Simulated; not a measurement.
Molecule: C2H2ClF3, charge 0, multiplicity 1. SMILES: FC(F)(F)CCl
Coordinates optimised at B3LYP-D3(BJ)/def2-TZVP:
```
C
F 1 1.3404
F 1 1.3404 2 107.98
F 1 1.3512 2 107.61 3 -115.90
C 1 1.5161 2 112.41 3 124.57
H 5 1.0865 1 108.64 2 59.01
H 5 1.0865 6 110.20 1 -118.91
Cl 5 1.7801 6 108.69 7 -119.02
```
Charge 0, spin multiplicity 1.

Wanted: vertical ionisation energy to the doublet, in eV. Terms: non-relativistic; spin-orbit terms left out; no dispersion term unless named; six Cartesian d functions in 6-31G* and its kin unless marked 5d; each state is the SCF solution reached for its charge and spin; 6-311+G** with 5d, 6d on Na to Ar; UHF or UKS for open shells. First-principles rows: single points at B3LYP-D3(BJ) geometries.

```json
[
 {"level": "B3LYP/STO-3G", "program": "unnamed code", "vertical ionisation energy to the doublet (eV)": "9.10"},
 {"level": "B3LYP/3-21G", "program": "unnamed code", "vertical ionisation energy to the doublet (eV)": "11.78"},
 {"level": "B3LYP/6-31G*", "program": "unnamed code", "vertical ionisation energy to the doublet (eV)": "11.67"},
 {"level": "B3LYP/6-311+G**", "program": "unnamed code", "vertical ionisation energy to the doublet (eV)": "11.94"},
 {"level": "B3LYP/def2-TZVPD", "program": "unnamed code", "vertical ionisation energy to the doublet (eV)": "11.83"}
]
```

No value to compare with is used here. The 4 habitual levels span 9.10 (B3LYP/STO-3G) to 11.94 eV (B3LYP/6-311+G**); B3LYP/def2-TZVPD gives 11.83.

The sets are all those run for this method; left out are runs that failed, that the program found above a lower state of the same kind, or whose <S^2> lies over 0.5 above the pure value.
